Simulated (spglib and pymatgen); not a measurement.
**Li$_{4}$MoO$_{5}$ structure problem**

Space group I4 (No. 79); a = b = 6.458 Å, c = 4.200 Å, α = β = γ = 90.00°

| atom | site | symmetry | x | y | z |
|---|---|---|---|---|---|
| Li | 8c | 1 | 0.4018 | 0.1872 | 0.0020 |
| Mo | 2a | 4.. | 0.0000 | 0.0000 | 0.0496 |
| O | 8c | 1 | 0.4114 | 0.2254 | 0.4857 |
| O | 2a | 4.. | 0.0000 | 0.0000 | 0.4815 |

Problem. Which reflections appear in the electron diffraction pattern down [210]?

Solution. one of each Friedel pair, out to 0.95 1/Å (kinematic intensities, thin crystal, no double diffraction; above 0.5 % of the strongest):

```csv
hkl,g (1/Å),d (Å),I (%)
1 -2 1,0.420,2.380,3.8
1 -2 -1,0.420,2.380,3.8
002,0.476,2.100,100
2 -4 0,0.692,1.444,45
1 -2 3,0.794,1.260,7.3
1 -2 -3,0.794,1.260,7.3
2 -4 2,0.840,1.190,24
2 -4 -2,0.840,1.190,24
004,0.952,1.050,12
```

The structure is the DFT-relaxed one (GGA, GGA+U or r2SCAN) of Materials Project entry mp-675020. Analysis: spglib and pymatgen, 0.01 Å.
